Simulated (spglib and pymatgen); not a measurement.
**RbCrCoF$_{6}$ in Imma**

Space group Imma (No. 74); a = 7.361 Å, b = 7.401 Å, c = 10.501 Å, α = β = γ = 90.00°

| atom | site | symmetry | x | y | z |
|---|---|---|---|---|---|
| Rb | 4e | mm2 | 0.0000 | 0.2500 | 0.1214 |
| Cr | 4b | 2/m.. | 0.0000 | 0.0000 | 0.5000 |
| Co | 4d | .2/m. | 0.2500 | 0.2500 | 0.7500 |
| F | 4e | mm2 | 0.0000 | 0.2500 | 0.4345 |
| F | 4e | mm2 | 0.0000 | 0.7500 | 0.1726 |
| F | 16j | 1 | 0.1918 | 0.0448 | 0.6230 |

Task: Do the factor-group analysis of the Γ-point phonons.

Result: Point group mmm, 18 atoms in the primitive cell, 54 modes. Γ = 6Ag + 3B1g + 6B2g + 6B3g + 5Au + 10B1u + 9B2u + 9B3u. Acoustic: B1u + B2u + B3u. IR active: 9B1u + 8B2u + 8B3u. Raman active: 6Ag + 3B1g + 6B2g + 6B3g. Silent: 5Au. (Labels as in phonopy's character tables, standard setting.)

Task: State what symmetry allows for the dielectric, piezoelectric and elastic tensors.

Result: Point group: mmm
Centre of inversion: yes
Chiral (Sohncke) group: no
Spontaneous polarisation: forbidden
Dielectric tensor: 3 independent; non-zero ε11, ε22, ε33
Piezoelectric tensor: all zero
Elastic tensor: 9 independent; non-zero C11, C12, C13, C22, C23, C33, C44, C55, C66

(Cartesian frame: a along x, b in the xy plane; Voigt indices.)

Structure: Materials Project mp-1219598, relaxed with DFT. (spglib and pymatgen; tolerance 0.01 Å.)
